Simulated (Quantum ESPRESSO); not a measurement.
```
Cs2KScCl6
1.0
    0.00000     5.59767     5.43140
    5.59767     0.00000     5.43140
    5.59767     5.59767     0.00000
K Cs Sc Cl
1 2 1 6
Direct
  0.50000   0.50000   0.50000
  0.75000   0.75000   0.75000
  0.25000   0.25000   0.25000
  0.00000   0.00000   0.00000
  0.77517   0.22483   0.22483
  0.22483   0.77517   0.77517
  0.22483   0.77517   0.22483
  0.77517   0.22483   0.77517
  0.22821   0.22821   0.77179
  0.77179   0.77179   0.22821
```
The cell was made here from a computed Materials Project entry: strained by -2 % along the cube axis and by +1 % across it, atoms relaxed (PBE without dispersion, pw.x of a modified build of Quantum ESPRESSO, symmetry kept). The parent is Cs2KScCl6 in Fm-3m; whether this form has been observed was not checked. Stability against distortions was not tested. The run has no spin polarisation.

A lattice sum over point charges, one formal value an element (Cs +1, K +1, Sc +3, Cl -1), with no Sternheimer factor, costs far less than a self-consistent run. Taken along the main axis of each site's self-consistent tensor, it gives:

| site | V along that axis, point charges (a.u.) |
|---|---|
| K (atom 1) | -0.003 |
| Sc (atom 4) | -0.002 |
| Cl1 (atoms 5, 6, 7, 8) | 0.047 |
| Cl2 (atoms 9, 10) | 0.052 |

### Question
How do the values of a PBE PAW density (pw.x of Quantum ESPRESSO, JTH datasets) with the all-electron reconstruction of Petrilli and co-workers compare?

### Answer
```tsv
site	Vzz, PAW (a.u.)	PAW over point charges
K	-0.086	–
Sc	-0.087	–
Cl1	0.543	12
Cl2	0.493	9.6
```
  Cores are frozen. Against all-electron runs on small test molecules, this scheme's |Vzz| missed by +10 % on K, −11 % on Sc, −3 to −9 % on Cl.
